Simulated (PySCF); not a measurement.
Gas-phase reaction: 2 I₂ + SiH₂ → SiI₄ + H₂

Method: PySCF energies (xtb for GFN2) plus ideal-gas RRHO corrections (1 bar). † marks an energy on the PBE0/def2-TZVP geometry and frequencies; other levels use their own. CCSD(T) freezes the core. All species are closed-shell singlets. I: scalar-relativistic def2 core potential, no spin-orbit coupling. CCSD(T) isn't extrapolated to the basis-set limit.

GFN2-xTB gives ΔH°(298 K) = -348 kJ.

Task: What do PBE/def2-SVP, CCSD(T)/def2-SVP†, HF/def2-TZVP† give?

Result: PBE/def2-SVP: -504 kJ; CCSD(T)/def2-SVP†: -487 kJ; HF/def2-TZVP†: -457 kJ. For scale, ΔH°(298 K) is -348 kJ at this level, -521 kJ at ωB97M-V/def2-TZVP†, and runs from -599 to -348 kJ over the 17 levels computed († marks an energy on the PBE0/def2-TZVP geometry).
